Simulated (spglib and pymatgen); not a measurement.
Space group Cmcm (No. 63); a = 4.322 Å, b = 16.890 Å, c = 4.231 Å, α = β = γ = 90.00°

```tsv
atom	site	symmetry	x	y	z
La	4c	m2m	0.0000	0.6090	0.2500
Ni	4c	m2m	0.0000	0.1828	0.7500
Ge	4c	m2m	0.0000	0.2500	0.2500
Ge	4c	m2m	0.0000	0.0434	0.7500
```

### Question
List all atoms of the conventional cell.

### Answer
16 atoms, in fractional coordinates:

```json
[
 {"atom": "La", "x": "0.0000", "y": "0.3910", "z": "0.7500"},
 {"atom": "La", "x": "0.0000", "y": "0.6090", "z": "0.2500"},
 {"atom": "La", "x": "0.5000", "y": "0.1090", "z": "0.2500"},
 {"atom": "La", "x": "0.5000", "y": "0.8910", "z": "0.7500"},
 {"atom": "Ni", "x": "0.0000", "y": "0.1828", "z": "0.7500"},
 {"atom": "Ni", "x": "0.0000", "y": "0.8172", "z": "0.2500"},
 {"atom": "Ni", "x": "0.5000", "y": "0.3172", "z": "0.2500"},
 {"atom": "Ni", "x": "0.5000", "y": "0.6828", "z": "0.7500"},
 {"atom": "Ge", "x": "0.0000", "y": "0.2500", "z": "0.2500"},
 {"atom": "Ge", "x": "0.0000", "y": "0.7500", "z": "0.7500"},
 {"atom": "Ge", "x": "0.5000", "y": "0.2500", "z": "0.7500"},
 {"atom": "Ge", "x": "0.5000", "y": "0.7500", "z": "0.2500"},
 {"atom": "Ge", "x": "0.0000", "y": "0.0434", "z": "0.7500"},
 {"atom": "Ge", "x": "0.0000", "y": "0.9566", "z": "0.2500"},
 {"atom": "Ge", "x": "0.5000", "y": "0.4566", "z": "0.2500"},
 {"atom": "Ge", "x": "0.5000", "y": "0.5434", "z": "0.7500"}
]
```

Structure: Materials Project mp-21077, relaxed with DFT. (spglib and pymatgen; tolerance 0.01 Å.)
